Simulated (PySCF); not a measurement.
Gas-phase reaction: 4 (CH3)3Si + 3 C2H4 = 4 (CH3)3SiH + 2 C3H4 (propyne)

Computed with PySCF and rigid-rotor harmonic-oscillator thermochemistry at 1 bar. † marks an energy on the PBE0/def2-TZVP geometry and frequencies; other levels use their own. 6-31G* has spherical d functions here. Open shells (unrestricted): (CH3)3Si (multiplicity 2); the rest are closed-shell singlets. B3LYP is the form with VWN-RPA correlation. (CH3)3Si: computed as isolated molecules; such fragments, hydroxides, amides, oligomers or adducts are transient or little studied in the gas.

HF/def2-TZVP† gives ΔH°(298 K) = -348 kJ.

Question: What do LDA/def2-TZVP†, B3LYP/6-31G*, M06-2X/def2-TZVP† give?

Answer: LDA/def2-TZVP†: -496 kJ; B3LYP/6-31G*: -438 kJ; M06-2X/def2-TZVP†: -469 kJ. For scale, ΔH°(298 K) is -348 kJ at this level, -517 kJ at ωB97M-V/def2-TZVP†, and runs from -654 to -348 kJ over the 18 levels computed.
